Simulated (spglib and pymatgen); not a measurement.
## Mn₄Ge₆Ir₇: one structure

Space group Im-3m (No. 229); a = b = c = 8.077 Å, α = β = γ = 90.00°

```tsv
atom	site	symmetry	x	y	z
Mn	8c	.-3m	0.2500	0.2500	0.2500
Ge	12e	4m.m	0.0000	0.0000	0.3061
Ir	12d	-4m.2	0.0000	0.2500	0.5000
Ir	2a	m-3m	0.0000	0.0000	0.0000
```

Question: List the spots of the zero-order Laue zone for the beam along [100].

Answer: one of each Friedel pair, out to 0.55 1/Å (kinematic intensities, thin crystal, no double diffraction; above 0.5 % of the strongest):

| hkl | g (1/Å) | d (Å) | I (%) |
|---|---|---|---|
| 011 | 0.175 | 5.711 | 0.9 |
| 0 1 -1 | 0.175 | 5.711 | 0.9 |
| 020 | 0.248 | 4.038 | 9.0 |
| 002 | 0.248 | 4.038 | 9.0 |
| 031 | 0.392 | 2.554 | 0.5 |
| 0 3 -1 | 0.392 | 2.554 | 0.5 |
| 013 | 0.392 | 2.554 | 0.5 |
| 0 1 -3 | 0.392 | 2.554 | 0.5 |
| 040 | 0.495 | 2.019 | 100 |
| 004 | 0.495 | 2.019 | 100 |
| 033 | 0.525 | 1.904 | 2.5 |
| 0 3 -3 | 0.525 | 1.904 | 2.5 |
| 042 | 0.554 | 1.806 | 1.5 |
| 0 4 -2 | 0.554 | 1.806 | 1.5 |
| 024 | 0.554 | 1.806 | 1.5 |
| 0 2 -4 | 0.554 | 1.806 | 1.5 |

The structure is the DFT-relaxed one (GGA, GGA+U or r2SCAN) of Materials Project entry mp-20246. By spglib and pymatgen, symprec 0.01 Å.
